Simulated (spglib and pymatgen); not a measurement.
Simulated powder pattern, Fe Kα, λ = 1.93735 Å (kinematic, ideal powder, no thermal factors, no anomalous dispersion; the 14 strongest lines at most, above 1 %, up to 2θ = 90°):

```csv
2θ (°),I/Imax (%)
36.13,5.4
52.02,100
64.97,1.6
76.66,16
87.80,2.4
```

### Question
Which structure gives this pattern?
A. ZnS, P3m1 (No. 156), a = b = 3.8051 Å, c = 24.9159 Å, α = β = 90.00°, γ = 120.00°
B. TiZn, Pm-3m (No. 221), a = b = c = 3.1237 Å, α = β = γ = 90.00°
C. ZnO, P6₃mc (No. 186), a = b = 3.2373 Å, c = 5.2221 Å, α = β = 90.00°, γ = 120.00°
D. ZnS, P6₃mc (No. 186), a = b = 3.8058 Å, c = 6.2380 Å, α = β = 90.00°, γ = 120.00°

### Answer
B, TiZn, Pm-3m (No. 221), a = b = c = 3.1237 Å, α = β = γ = 90.00°

Other candidates: ZnS, DFT-relaxed, Materials Project mp-556395; ZnO, DFT-relaxed, Materials Project mp-2133; ZnS, DFT-relaxed, Materials Project mp-560588.

Coordinates from mp-1014230 of the Materials Project (computed, not measured). Analysis: spglib and pymatgen, 0.01 Å.
